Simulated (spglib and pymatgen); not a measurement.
**InCu₆ClO₈ structure problem**

An unreduced description of a crystal follows.

```xyz
16
Lattice="-4.6124 -4.6124 -9.2247 9.2247 4.6124 4.6124 4.6124 0.0000 4.6124" Properties=species:S:1:pos:R:3 pbc="T T T"
Cl     3.8166    -0.3402    -1.7529
Cu     1.5104    -2.6464    -1.7529
Cu     6.1228    -0.3402     0.5533
Cu     8.4290     1.9660     5.1656
Cu     6.1228     1.9660     2.8594
Cu     1.5104    -0.3402     0.5533
Cu    -0.7958    -2.6464    -4.0591
In     3.8166    -0.3402     2.8594
O      0.5190    -1.6550    -3.0677
O      7.1142     0.9746    -0.4381
O     11.7265     2.9574     6.1570
O      5.1314     0.9746     1.5446
O      0.5190    -3.6378    -5.0505
O     -2.1106    -3.6378    -7.6801
O      2.5018    -1.6550    -5.0505
O      9.7438     2.9574     4.1742
```

### Question
Find the space group, the conventional cell and the occupied Wyckoff positions.

### Answer
Cubic, point group m-3m, Pearson symbol cF64; the primitive cell holds 16 atoms. Sites, in one of the equivalent choices of origin:

Space group Fm-3m (No. 225); a = b = c = 9.225 Å, α = β = γ = 90.00°

```json
[
 {"atom": "In", "site": "4a", "symmetry": "m-3m", "x": "0.0000", "y": "0.0000", "z": "0.0000"},
 {"atom": "Cu", "site": "24d", "symmetry": "m.mm", "x": "0.0000", "y": "0.2500", "z": "0.2500"},
 {"atom": "Cl", "site": "4b", "symmetry": "m-3m", "x": "0.5000", "y": "0.5000", "z": "0.5000"},
 {"atom": "O", "site": "32f", "symmetry": ".3m", "x": "0.1425", "y": "0.1425", "z": "0.1425"}
]
```

The structure is the DFT-relaxed one (GGA, GGA+U or r2SCAN) of Materials Project entry mp-616501. By spglib and pymatgen, symprec 0.01 Å.
